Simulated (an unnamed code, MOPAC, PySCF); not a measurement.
Dimer: AsH3 (SMILES [AsH3]) (first 4 atoms) with CH3Br (SMILES CBr); geometry from B3LYP-D3(BJ)/def2-TZVP, rigid monomers moved along the line of their centres of mass till As1···Br6 is 4.35 Å.
(charge 0, multiplicity 1):
```xyz
9

As    -0.162     0.176    -0.315
H     -1.201    -0.918    -0.515
H      0.964    -0.831    -0.132
H      0.098     0.298    -1.815
C     -1.014     0.927     4.026
Br    -0.854    -1.014     3.815
H     -0.849     1.370     3.049
H     -0.259     1.241     4.738
H     -2.013     1.134     4.393
```

Monomers are frozen at their geometry in the pair; levels with a basis set take the counterpoise correction.

Rows in 6-31G* carry no dispersion term and start afresh at each structure (6-31G* with six Cartesian d functions); the Pople sets are all-electron and without relativity. The state reached by PM7 isn't checked; PM7 holds dispersion and hydrogen-bond terms.

Programs: unnamed code; MOPAC for PM7 (differences of heats of formation); PySCF for 6-31G* rows, the dispersion terms.

Q: One of these levels gives -42.1 meV for the interaction energy. Name it.
A) PBE0-D4/def2-TZVPPD
B) PM7
C) B3LYP/6-31G*

A: B, PM7. The others give -18.1 (B3LYP/6-31G*), -73.0 (PBE0-D4/def2-TZVPPD)
